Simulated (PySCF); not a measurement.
HCl2Ge, charge +1, singlet, geometry from GFN2-xTB (a state made from the parent by changing its charge). Base run: HF/6-31G, TDHF in PySCF.

PySCF was given this input:
```python
from pyscf import gto, scf, tdscf

mol = gto.Mole()
mol.atom = '''
    Cl   -0.556209   -1.745296    0.005136
    Ge    0.510140   -0.004443    0.015955
    Cl   -0.524545    1.754777   -0.032616
    H     2.048342   -0.018999   -0.043402
'''
mol.basis = '6-31g'
mol.charge = 1
mol.spin = 0
mol.verbose = 4
mol.build()

mf = scf.RHF(mol)
mf.kernel()
td = mf.TDHF()
td.nstates = 5
td.kernel()
td.analyze()
```

Each row names what was changed in the base input (with any setting that the change needs).

| change | first excitation (eV) | oscillator strength of the first | second (eV) | core-seconds (rough) |
|---|---|---|---|---|
| base | 6.24 | 0.003 | 6.37 | 7 |
| functional = b3lyp | ___ | 0.000 | ___ | 40 |
| response = Tamm-Dancoff | 6.27 | 0.003 | 6.40 | 3 |
| nstates = 15 | 6.24 | 0.003 | 6.37 | 7 |
| functional = camb3lyp | ___ | 0.000 | ___ | 80 |
| functional = lc_wpbe | 5.26 | 0.001 | 5.27 | 80 |
| guess vectors = 13 for 5 states | 6.24 | 0.003 | 6.37 | 6 |
| conv_tol = 1e-3 | 6.24 | 0.003 | 6.37 | 5 |
| basis = def2-SVPD | ___ | 0.003 | ___ | 90 |
| functional = m062x | 5.05 | 0.000 | 5.11 | 100 |

**Question.** Complete the blanks.

**Answer.** 
- functional = b3lyp, first excitation (eV): 4.53
- functional = b3lyp, second (eV): 4.67
- functional = camb3lyp, first excitation (eV): 4.85
- functional = camb3lyp, second (eV): 4.93
- basis = def2-SVPD, first excitation (eV): 6.66
- basis = def2-SVPD, second (eV): 6.71

An iterative solver can miss low states, so a row lists the states that it found.
